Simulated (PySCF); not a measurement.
The bridging unit E of a benzo-fused heterole is swapped. Gas-phase values, no solvent. Strings in code marks are SMILES.

These are ωB97X-D3(BJ)/def2-TZVP // PBE0-D3(BJ)/def2-SVP in PySCF values and carry that method's errors. Delta-SCF ions had no search for a lower state. Excitations are Tamm–Dancoff values on a coarser integration grid. The basis has no diffuse functions, so Rydberg states are missing or too high.

```json
[
 {"species": "E = C (`C1=Cc2ccccc2C1`)", "HOMO–LUMO gap (eV)": "9.71", "vertical ionisation energy (Delta-SCF) (eV)": "___", "HOMO (eV)": "-8.41", "T1 excitation (TDA) (eV)": "3.44"},
 {"species": "E = [Si](C)(C) (`C[Si]1(C)C=Cc2ccccc21`)", "HOMO–LUMO gap (eV)": "9.28", "vertical ionisation energy (Delta-SCF) (eV)": "___", "HOMO (eV)": "-8.51", "T1 excitation (TDA) (eV)": "3.17"},
 {"species": "E = C(C)(C) (`CC1(C)C=Cc2ccccc21`)", "HOMO–LUMO gap (eV)": "9.60", "vertical ionisation energy (Delta-SCF) (eV)": "8.01", "HOMO (eV)": "-8.37", "T1 excitation (TDA) (eV)": "3.39"},
 {"species": "E = [Si](F)(F) (`F[Si]1(F)C=Cc2ccccc21`)", "HOMO–LUMO gap (eV)": "___", "vertical ionisation energy (Delta-SCF) (eV)": "8.83", "HOMO (eV)": "-9.13", "T1 excitation (TDA) (eV)": "___"}
]
```

Q: Complete the blanks.

A: 
- E = C (`C1=Cc2ccccc2C1`), vertical ionisation energy (Delta-SCF) (eV): 8.13
- E = [Si](C)(C) (`C[Si]1(C)C=Cc2ccccc21`), vertical ionisation energy (Delta-SCF) (eV): 8.13
- E = [Si](F)(F) (`F[Si]1(F)C=Cc2ccccc21`), HOMO–LUMO gap (eV): 9.14
- E = [Si](F)(F) (`F[Si]1(F)C=Cc2ccccc21`), T1 excitation (TDA) (eV): 3.03
